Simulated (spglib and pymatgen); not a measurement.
Simulated powder pattern, Cu Kα1, λ = 1.54056 Å (kinematic, ideal powder, no thermal factors, no anomalous dispersion; the 14 strongest lines at most, above 1 %, up to 2θ = 90°):

| 2θ (°) | I/Imax (%) |
|---|---|
| 22.58 | 60 |
| 25.28 | 31 |
| 31.45 | 55 |
| 34.15 | 100 |
| 39.64 | 39 |
| 41.33 | 39 |
| 44.03 | 20 |
| 46.10 | 20 |
| 50.03 | 15 |
| 53.30 | 17 |
| 60.72 | 23 |
| 63.62 | 26 |
| 65.64 | 14 |
| 73.08 | 17 |

Question: To which candidate does the pattern belong?
(A) CeMgAu, P-62m (No. 189), a = b = 7.8696 Å, c = 4.1100 Å, α = β = 90.00°, γ = 120.00°
(B) CeMgPd, P-62m (No. 189), a = b = 7.6704 Å, c = 4.1054 Å, α = β = 90.00°, γ = 120.00°
(C) Ce(MgSi)2, P4/mmm (No. 123), a = b = 4.2402 Å, c = 5.8219 Å, α = β = γ = 90.00°
(D) DyMgAu, P-62m (No. 189), a = b = 7.5612 Å, c = 4.0670 Å, α = β = 90.00°, γ = 120.00°

Answer: A, CeMgAu, P-62m (No. 189), a = b = 7.8696 Å, c = 4.1100 Å, α = β = 90.00°, γ = 120.00°

Other candidates: Ce(MgSi)2, DFT-relaxed, Materials Project mp-19865; DyMgAu, DFT-relaxed, Materials Project mp-1205756; CeMgPd, DFT-relaxed, Materials Project mp-19731.

Structure: Materials Project mp-759835, relaxed with DFT. By spglib and pymatgen, symprec 0.01 Å.
